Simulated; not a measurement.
Eight cases of bond dissociation energy of first-row species (electronic energies, kJ/mol), geometries: B3LYP-D3(BJ)/def2-TZVP. Functionals by the program in def2-TZVPD; columns hold the difference against the high level (AFQMC by cisd_afqmc): A = CCSD(T)/CBS(cc-pVTZ,cc-pVQZ) + [CCSDT(Q) - CCSD(T)]/cc-pVDZ + core + X2C; B = CCSD(T)/CBS(cc-pVTZ,cc-pVQZ) + [CCSDT(Q) - CCSD(T)]/cc-pVTZ + core + X2C. The cases were drawn at random from those of this class that have a high level and all functionals, leaving out states under which another spin lies or may lie. Left out are anions, K, Ca, elements past Kr, ionisation of Li, Na and Mg, pi-pi* triplets of linear molecules and other triplets made from a closed-shell parent. Runs that doubt their state, and full CI more than 15 mEh from coupled cluster, are set aside; a case stays where another high level and all functionals remain. AFQMC serves as high level only in triple zeta or larger, with a steady walk, a bar under 0.8 kcal/mol and agreement with other high levels or trials where they ran; where none ran, an unstable determinant or (outside 3d species) a high T1 diagnostic also bars it, so strongly correlated cases are thinned. No case was kept or dropped by the size of a functional's miss. Each difference is the functional minus the high level; affinities count positive where energy is released, gaps as the second state minus the first. UHF or UKS for unpaired electrons; spin-orbit terms are left out. CBS(X,Y): correlation extrapolated as X^-3, Hartree-Fock from the larger set. A bracket is a step between two methods taken in the basis named. Functionals run without relativity, which enters their misses. '+ core + X2C': CCSD(T) terms for core correlation (cc-pwCVTZ) and scalar relativity (cc-pVTZ-DK). Where a partner has so few electrons that a lower coupled-cluster level is exact, that level stands in. The T1 diagnostic of C2H3O2 (CC([O])=O, doublet) reaches 0.048 in the sets run. The restricted determinant of C5H6 (C#CC(=C)C, singlet) is unstable towards broken spin symmetry in at least one set run. The UHF reference of CN ([C]#N, doublet) is spin-contaminated (<S^2> up to 0.37 over the pure value in the sets run). The UHF reference of C2H4N ([CH2]N=C, doublet) is spin-contaminated (<S^2> up to 0.21 over the pure value in the sets run). The UHF reference of C2H ([C]#C, doublet) is spin-contaminated (<S^2> up to 0.36 over the pure value in the sets run). The UHF reference of C3H5 (C=[C]C, doublet) is spin-contaminated (<S^2> up to 0.16 over the pure value in the sets run).

```
case                                                                                                             level  value
---------------------------------------------------------------------------------------------------------------  -----  -----
C2H4O2 (SMILES CC(=O)O) → C2H3O2 (SMILES CC([O])=O, doublet) + H (doublet)                                           A  514.0
C2F3N (SMILES N#CC(F)(F)F) → CF3 (SMILES F[C](F)F, doublet) + CN (SMILES N#[C], doublet)                             A  482.8
C2H5N (N-methylmethanimine, SMILES C=NC) → C2H4N (SMILES [CH2]N=C, doublet) + H (doublet)                            A  403.6
C3H5F (SMILES FC1CC1) → F (doublet) + C3H5 (SMILES C1[CH]C1, doublet)                                                A  515.8
BNH6 (SMILES [BH3-][NH3+]) → BNH5 (SMILES [BH2-][NH3+], doublet) + H (doublet)                                       B  450.3
C2H3F3 (1,1,1-trifluoroethane, SMILES CC(F)(F)F) → CH3 (SMILES [CH3], doublet) + CF3 (SMILES F[C](F)F, doublet)      A  454.4
CH2BF3 (SMILES BC(F)(F)F) → BH2 (SMILES [BH2], doublet) + CF3 (SMILES F[C](F)F, doublet)                             A  450.3
C5H6 (2-methylbut-1-en-3-yne, SMILES C#CC(=C)C) → C2H (SMILES [C]#C, doublet) + C3H5 (SMILES C=[C]C, doublet)        A  585.4
```

Predict the difference of PBE, CAM-B3LYP, PBE0 for each case and sum up.


```tsv
case	PBE	CAM-B3LYP	PBE0
C2H4O2 (SMILES CC(=O)O) → C2H3O2 (SMILES CC([O])=O, doublet) + H (doublet)	-55.9	-9.7	-26.1
C2F3N (SMILES N#CC(F)(F)F) → CF3 (SMILES F[C](F)F, doublet) + CN (SMILES N#[C], doublet)	-15.3	2.3	-2.0
C2H5N (N-methylmethanimine, SMILES C=NC) → C2H4N (SMILES [CH2]N=C, doublet) + H (doublet)	-25.3	-14.0	-24.9
C3H5F (SMILES FC1CC1) → F (doublet) + C3H5 (SMILES C1[CH]C1, doublet)	8.1	-5.5	-16.4
BNH6 (SMILES [BH3-][NH3+]) → BNH5 (SMILES [BH2-][NH3+], doublet) + H (doublet)	-22.5	-4.1	-20.3
C2H3F3 (1,1,1-trifluoroethane, SMILES CC(F)(F)F) → CH3 (SMILES [CH3], doublet) + CF3 (SMILES F[C](F)F, doublet)	-25.4	-23.0	-23.4
CH2BF3 (SMILES BC(F)(F)F) → BH2 (SMILES [BH2], doublet) + CF3 (SMILES F[C](F)F, doublet)	-23.6	-18.3	-25.5
C5H6 (2-methylbut-1-en-3-yne, SMILES C#CC(=C)C) → C2H (SMILES [C]#C, doublet) + C3H5 (SMILES C=[C]C, doublet)	-4.1	-8.8	-6.1
```
PBE: mean -20.5, mean absolute 22.5, median absolute 23.1, largest -55.9; CAM-B3LYP: mean -10.1, mean absolute 10.7, median absolute 9.2, largest -23.0; PBE0: mean -18.1, mean absolute 18.1, median absolute 21.8, largest -26.1 kJ/mol. PBE lies above in 1 and below in 7 of the eight.
